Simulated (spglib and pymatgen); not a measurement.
```cif
data_Pd12Te8
_chemical_formula_sum 'Te8 Pd12'
_space_group_name_H-M_alt 'Cmcm'
_space_group_IT_number 63
_space_group_name_Hall '-C 2c 2'
_cell_length_a 3.89741
_cell_length_b 12.76395
_cell_length_c 7.98482
_cell_angle_alpha 90.000
_cell_angle_beta 90.000
_cell_angle_gamma 90.000
loop_
_space_group_symop_operation_xyz
  'x, y, z'
  '-x, -y, -z'
  '-x, -y, z+1/2'
  'x, y, -z+1/2'
  'x, -y, -z'
  '-x, y, z'
  '-x, y, -z+1/2'
  'x, -y, z+1/2'
  'x+1/2, y+1/2, z'
  '-x+1/2, -y+1/2, -z'
  '-x+1/2, -y+1/2, z+1/2'
  'x+1/2, y+1/2, -z+1/2'
  'x+1/2, -y+1/2, -z'
  '-x+1/2, y+1/2, z'
  '-x+1/2, y+1/2, -z+1/2'
  'x+1/2, -y+1/2, z+1/2'
loop_
_atom_site_label
_atom_site_type_symbol
_atom_site_symmetry_multiplicity
_atom_site_Wyckoff_symbol
_atom_site_fract_x
_atom_site_fract_y
_atom_site_fract_z
_atom_site_occupancy
Te1 Te 4 a 0.00000 0.00000 0.00000 1
Te2 Te 4 c 0.00000 0.74105 0.25000 1
Pd1 Pd 4 c 0.00000 0.53332 0.25000 1
Pd2 Pd 8 f 0.00000 0.33676 0.06835 1
```

Problem. Compute the powder pattern for neutron radiation (λ = 1.5401 Å).

Solution. Simulated powder pattern, neutron, λ = 1.5401 Å (kinematic, ideal powder, no thermal factors, coherent scattering alone; the 30 strongest lines at most, above 1 %, up to 2θ = 90°):

| 2θ (°) | I/Imax (%) | hkl |
|---|---|---|
| 23.84 | 17 | (110) |
| 30.13 | 13 | (041) |
| 31.08 | 47 | (130) |
| 32.83 | 28 | (112) |
| 36.54 | 32 | (023) |
| 38.56 | 100 | (132) |
| 41.65 | 81 | (113) |
| 42.44 | 14 | (060) |
| 43.83 | 61 | (151) |
| 45.38 | 16 | (004) |
| 46.55 | 51 | (200) |
| 48.43 | 33 | (062) |
| 54.13 | 25 | (044) |
| 60.58 | 27 | (223) |
| 64.81 | 14 | (260) |
| 67.04 | 17 | (204) |
| 68.49 | 13 | (083) |
| 69.44 | 38 | (262) |
| 70.59 | 17 | (190) |
| 74.04 | 46 | (155) |
| 74.12 | 32 | (244) |
| 75.06 | 24 | (192) |
| 75.82 | 34 | (116) |
| 80.51 | 18 | (193) |
| 80.94 | 32 | (332) |
| 82.96 | 29 | (313) |
| 83.90 | 13 | (245) |
| 84.45 | 24 | (351) |
| 85.97 | 21 | (156) |
| 86.88 | 20 | (283) |

The structure is the DFT-relaxed one (GGA, GGA+U or r2SCAN) of Materials Project entry mp-613. Worked out with spglib and pymatgen to 0.01 Å.
